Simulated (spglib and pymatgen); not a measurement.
**Y2Sn3(PbS4)3: a form to analyse**

This cell was written in a non-standard basis with a shifted origin.

```
CELL_PARAMETERS angstrom
      0.00000    20.43898    11.67190
      3.94249   -20.43898   -11.67190
      3.94249    20.43898     0.00000
ATOMIC_POSITIONS crystal
  Pb 0.46950 0.92098 0.89406
  Pb 0.32160 0.40688 0.40816
  Pb 0.08030 0.45818 0.35686
  Pb 0.90850 0.78638 0.02866
  Pb 0.83760 0.42288 0.39216
  Pb 0.22490 0.17638 0.63866
  S  0.35560 0.68188 0.13316
  S  0.78320 0.45458 0.86046
  S  0.36250 0.64498 0.67006
  S  0.44710 0.97728 0.83776
  S  0.34360 0.12628 0.68876
  S  0.83960 0.66588 0.14916
  S  0.01440 0.87748 0.43756
  S  0.03360 0.39668 0.91836
  S  0.64010 0.12498 0.19006
  S  0.52860 0.14808 0.66696
  S  0.29290 0.45828 0.85676
  S  0.02460 0.14178 0.67326
  S  0.37100 0.88928 0.42576
  S  0.05620 0.07448 0.24056
  S  0.00700 0.62418 0.19086
  S  0.00790 0.79038 0.52466
  S  0.49210 0.38668 0.92836
  S  0.02600 0.30868 0.50636
  S  0.03160 0.20298 0.11206
  S  0.93250 0.96268 0.85236
  S  0.54590 0.21128 0.10376
  S  0.92070 0.90558 0.40946
  S  0.42990 0.82448 0.49056
  S  0.49380 0.61328 0.20176
  Sn 0.93860 0.63858 0.67646
  Sn 0.47720 0.65108 0.66396
  Sn 0.76180 0.96178 0.35326
  Sn 0.32760 0.00148 0.31356
  Sn 0.63720 0.31878 0.99626
  Sn 0.13680 0.31838 0.99666
  Y  0.63260 0.13888 0.67616
  Y  0.68120 0.50978 0.30526
  Y  0.50480 0.83338 0.98166
  Y  0.84260 0.84888 0.96616
```

Problem. What is the symmetry of this crystal? Give space group, standard cell and sites.

Solution. Orthorhombic, point group mm2, Pearson symbol oP40; the primitive cell holds 40 atoms. Sites, in one of the equivalent choices of origin:

Space group Pmc2₁ (No. 26); a = 3.9425 Å, b = 20.4390 Å, c = 11.6719 Å, α = 90.00°, β = 90.00°, γ = 90.00°

```tsv
atom	site	symmetry	x	y	z
Y	2a	m..	0.0000	0.4118	0.0460
Y	2a	m..	0.0000	0.1050	0.3683
Sn	2b	m..	0.5000	0.2498	0.1930
Sn	2b	m..	0.5000	0.0884	0.6746
Sn	2b	m..	0.5000	0.5748	0.2007
Pb	2a	m..	0.0000	0.3777	0.4231
Pb	2a	m..	0.0000	0.7420	0.2893
Pb	2a	m..	0.0000	0.0859	0.9967
S	2a	m..	0.0000	0.0174	0.7551
S	2a	m..	0.0000	0.1588	0.5919
S	2a	m..	0.0000	0.2427	0.3444
S	2a	m..	0.0000	0.2580	0.0483
S	2a	m..	0.0000	0.5088	0.2574
S	2b	m..	0.5000	0.0311	0.4800
S	2b	m..	0.5000	0.1242	0.2032
S	2b	m..	0.5000	0.1574	0.8563
S	2b	m..	0.5000	0.6773	0.0921
S	2b	m..	0.5000	0.6403	0.3897
S	2b	m..	0.5000	0.3735	0.2092
S	2b	m..	0.5000	0.5096	0.0115
```

Coordinates from mp-1197404 of the Materials Project (computed, not measured). Worked out with spglib and pymatgen to 0.01 Å.
